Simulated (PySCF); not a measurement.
Gas-phase reaction: SnH3F + F2 → SnH2F2 + HF

Energies from PySCF (xtb for GFN2), thermal terms from the rigid-rotor harmonic-oscillator model, ideal gas at 1 bar. † marks an energy on the PBE0/def2-TZVP geometry and frequencies; other levels use their own. MP2 freezes the core. All species are closed-shell singlets. Sn: scalar-relativistic def2 core potential, no spin-orbit coupling. SnH3F, SnH2F2: computed as isolated molecules; such fragments, hydroxides, amides, oligomers or adducts are transient or little studied in the gas. MP2 isn't extrapolated to the basis-set limit; its ΔH°(298 K) is -591.4 kJ in def2-SVP and -618.9 kJ in def2-TZVPP. The harmonic model lacks anharmonicity and excited electronic states, which grow with temperature; levels with a mode under 35 cm⁻¹ are left out.

ΔH° and ΔS° at 298 K: BLYP/def2-TZVP† -549 kJ, -1 J/K; GFN2-xTB -406 kJ, 7 J/K; MP2/def2-SVP† -591 kJ, -1 J/K; PBE0/def2-QZVP† -587 kJ, -1 J/K.

Task: With the heat capacities included, give log10 K (1 bar) at 600, 1000, 1200, 1400, 2500 K from BLYP/def2-TZVP†, GFN2-xTB, MP2/def2-SVP†, PBE0/def2-QZVP†.

Result: 
```
T (K)  BLYP/def2-TZVP†  GFN2-xTB  MP2/def2-SVP†  PBE0/def2-QZVP†
-----  ---------------  --------  -------------  ---------------
600               47.8      35.7           51.5             51.1
1000              28.7      21.7           31.0             30.7
1200              24.0      18.1           25.8             25.6
1400              20.6      15.6           22.2             22.0
2500              11.6       9.0           12.4             12.3
```
